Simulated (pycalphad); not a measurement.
Effect of Cu content in Al-Cu-Li

Source of the numbers: pycalphad with the COST 507 light-alloy database (1999); pressure 1 atm. The database dates from 1999; later assessments differ in places, in temperatures and in the compounds included. Amounts are mole fractions of atoms. Diffusion is slow at the low end, where real alloys seldom reach equilibrium.

```csv
alloy,liquidus (K),first solid,solidus (K),phases at 400 K
Al-1.943Cu-1.022Li (wt.%),928,FCC_A1,866,"FCC_A1 0.91, ALCULI_T2 0.07, ALLI 0.01"
Al-7.496Cu-0.9885Li (wt.%),914,FCC_A1,807,"FCC_A1 0.86, ALCULI_T1 0.12, ALCULI_T2 0.02"
Al-20.7Cu-0.91Li (wt.%),…,FCC_A1,806,…
Al-26.55Cu-0.8752Li (wt.%),846,FCC_A1,806,"FCC_A1 0.59, ALCULI_TB 0.38, ALCULI_T1 0.03"
```

Question: Fill in the missing entries.

Answer: 
- Al-20.7Cu-0.91Li (wt.%), liquidus (K): 871
- Al-20.7Cu-0.91Li (wt.%), phases at 400 K: FCC_A1 0.68, ALCULI_TB 0.25, ALCULI_T1 0.07

Database names, with the compositions (at.%) that they take in these runs: ALCULI_T1: Al 50 Cu 25 Li 25; ALCULI_T2: Al 57 Li 32 Cu 11; ALLI: Al 53 Li 47; ALCULI_TB: Al 60 Cu 32 Li 8. FCC_A1 is fcc.
